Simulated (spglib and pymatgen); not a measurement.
**Sr₂CuSi₂O₇ in P-42₁m**

Space group P-42₁m (No. 113); a = b = 8.206 Å, c = 5.111 Å, α = β = γ = 90.00°

```tsv
atom	site	symmetry	x	y	z
Sr	4e	..m	0.1665	0.3335	0.0089
Si	4e	..m	0.3638	0.1362	0.4635
Cu	2b	-4..	0.5000	0.5000	0.5000
O	8f	1	0.1933	0.0815	0.3204
O	4e	..m	0.1350	0.6350	0.2205
O	2c	2.mm	0.5000	0.0000	0.3475
```

The cell is strained by -2 % along [001]; perpendicular directions and fractional coordinates are kept.

Problem. Which space group has the crystal after this change?

Solution. Tetragonal, point group -42m (order 8, from 8), Pearson symbol tP24. (No energy is implied.) Sites in one of the equivalent settings:

Space group P-42₁m (No. 113); a = b = 8.206 Å, c = 5.009 Å, α = β = γ = 90.00°

```
atom  site  symmetry       x       y       z
----  ----  --------  ------  ------  ------
Sr      4e       ..m  0.1665  0.3335  0.0089
Si      4e       ..m  0.3638  0.1362  0.4635
Cu      2b      -4..  0.5000  0.5000  0.5000
O       8f         1  0.1933  0.0815  0.3204
O       4e       ..m  0.1350  0.6350  0.2205
O       2c      2.mm  0.5000  0.0000  0.3475
```

Coordinates from mp-15748 of the Materials Project (computed, not measured). Worked out with spglib and pymatgen to 0.01 Å.
